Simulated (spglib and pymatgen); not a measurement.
```cif
data_Cd4O12Ti4
_chemical_formula_sum 'Ti4 Cd4 O12'
_space_group_name_H-M_alt 'Pnma'
_space_group_IT_number 62
_space_group_name_Hall '-P 2ac 2n'
_cell_length_a 5.48664
_cell_length_b 7.71809
_cell_length_c 5.36968
_cell_angle_alpha 90.000
_cell_angle_beta 90.000
_cell_angle_gamma 90.000
loop_
_space_group_symop_operation_xyz
  'x, y, z'
  '-x, -y, -z'
  '-x+1/2, -y, z+1/2'
  'x+1/2, y, -z+1/2'
  'x+1/2, -y+1/2, -z+1/2'
  '-x+1/2, y+1/2, z+1/2'
  '-x, y+1/2, -z'
  'x, -y+1/2, z'
loop_
_atom_site_label
_atom_site_type_symbol
_atom_site_symmetry_multiplicity
_atom_site_Wyckoff_symbol
_atom_site_fract_x
_atom_site_fract_y
_atom_site_fract_z
_atom_site_occupancy
Ti1 Ti 4 b 0.00000 0.00000 0.50000 1
Cd1 Cd 4 c 0.03895 0.25000 0.99137 1
O1 O 8 d 0.20376 0.54670 0.20112 1
O2 O 4 c 0.47196 0.25000 0.08944 1
```

Task: Treat the ions as point charges Ti +4, Cd +2, O -2: what are the Madelung potentials and the lattice sum per formula unit?

Result: Ewald energy -182.63 eV per TiCdO3 (-17621 kJ/mol). Potentials: Ti (4b) -44.30 V, Cd (4c) -21.81 V, O (8d) 24.06 V, O (4c) 24.09 V (zero of potential: the cell average). This is the point-charge term alone, without repulsion, polarisation or covalency.

Structure: Materials Project mp-14550, relaxed with DFT. (spglib and pymatgen; tolerance 0.01 Å.)
